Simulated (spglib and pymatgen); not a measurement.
NdSi2Ni9: one structure

```yaml
crystal:
  lattice:
    - [-4.86534, 4.86534, 3.07220]
    - [4.86534, -4.86534, 3.07220]
    - [4.86534, 4.86534, -3.07220]
  atoms:
    - { symbol: Nd, position: [0.25000, 0.75000, 0.50000] }
    - { symbol: Nd, position: [0.50000, 0.50000, 0.00000] }
    - { symbol: Si, position: [0.37500, 0.12500, 0.25000] }
    - { symbol: Si, position: [0.87500, 0.12500, 0.25000] }
    - { symbol: Si, position: [0.87500, 0.12500, 0.75000] }
    - { symbol: Si, position: [0.87500, 0.62500, 0.75000] }
    - { symbol: Ni, position: [0.00000, 0.00000, 0.00000] }
    - { symbol: Ni, position: [0.75000, 0.25000, 0.50000] }
    - { symbol: Ni, position: [0.43834, 0.26678, 0.57852] }
    - { symbol: Ni, position: [0.01678, 0.93826, 0.32844] }
    - { symbol: Ni, position: [0.68826, 0.85982, 0.42148] }
    - { symbol: Ni, position: [0.60982, 0.68834, 0.67156] }
    - { symbol: Ni, position: [0.31166, 0.39018, 0.32844] }
    - { symbol: Ni, position: [0.73322, 0.56166, 0.42148] }
    - { symbol: Ni, position: [0.06174, 0.98322, 0.67156] }
    - { symbol: Ni, position: [0.14018, 0.31174, 0.57852] }
    - { symbol: Ni, position: [0.31166, 0.98322, 0.92148] }
    - { symbol: Ni, position: [0.73322, 0.31174, 0.17156] }
    - { symbol: Ni, position: [0.06174, 0.39018, 0.07852] }
    - { symbol: Ni, position: [0.14018, 0.56166, 0.82844] }
    - { symbol: Ni, position: [0.43834, 0.85982, 0.17156] }
    - { symbol: Ni, position: [0.01678, 0.68834, 0.07852] }
    - { symbol: Ni, position: [0.68826, 0.26678, 0.82844] }
    - { symbol: Ni, position: [0.60982, 0.93826, 0.92148] }
```

Give the reciprocal lattice vectors (with 2π) and the volume of the Brillouin zone.

rows in 1/Å:
```
0.0000  0.6457  1.0226
0.6457  0.0000  1.0226
0.6457  0.6457  0.0000
```

Zone volume 0.8527 Å⁻³.

Reduce the Γ-centred 5×5×5 Monkhorst–Pack mesh by symmetry and time reversal: how many points are left?

18 of 125.

Structure: Materials Project mp-1190833, relaxed with DFT. Analysis: spglib and pymatgen, 0.01 Å.
